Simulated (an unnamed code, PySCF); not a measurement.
Gas-phase reaction (SMILES): COB(C)C [methoxy(dimethyl)borane] + O (H2O) -> CB(C)O [dimethylborinic acid] + CO (CH4O); water cleaves one B-O bond, a model of a ligand-exchange step.

Structures are relaxed separately at B3LYP-D3(BJ)/def2-TZVP in the unnamed code, one conformer each, not searched for the lowest. Valence correlation only, unless marked. Spin-orbit coupling is left out. Non-relativistic. CBS(X,Y): correlation extrapolated as X^-3; Hartree-Fock from the larger set. Thermal terms are rigid-rotor harmonic-oscillator values from B3LYP-D3(BJ) frequencies (unnamed code or PySCF) at 298.15 K and 1 atm. 1 Eh = 627.5095 kcal/mol.

```
species    E, CCSD(T)/CBS(cc-pVTZ,cc-pVQZ) (unnamed code) (Eh)  E, wB97M-V/def2-TZVPD (unnamed code) (Eh)  H - E (Eh)
---------  ---------------------------------------------  -----------------------------------  ----------
COB(C)C                                       -219.58883                           -219.83732     0.12836
O (H2O)                                        -76.37426                            -76.43347     0.02495
CB(C)O                                        -180.35174                           -180.55255     0.09892
CO (CH4O)                                     -115.60979                           -115.71687     0.05533
```

Problem. Work out ΔE and ΔH at 298.15 K at the first level, then ΔH at the second.

Solution. 
1. ΔE = [(-180.35174) + (-115.60979)] - [(-219.58883) + (-76.37426)] = 0.00156 Eh = 1.0 kcal/mol at CCSD(T)/CBS(cc-pVTZ,cc-pVQZ).
2. The terms H - E add up to 0.00094 Eh, so ΔH = (0.00156 + (0.00094))×627.5095 = 1.6 kcal/mol.
3. At wB97M-V/def2-TZVPD the same steps give ΔE = 0.9 and ΔH = 1.4 kcal/mol, a shift of -0.2 from the first level.
4. These values are not checked against measurement here, since the tables used lack a sound gas-phase enthalpy of formation for at least one species.
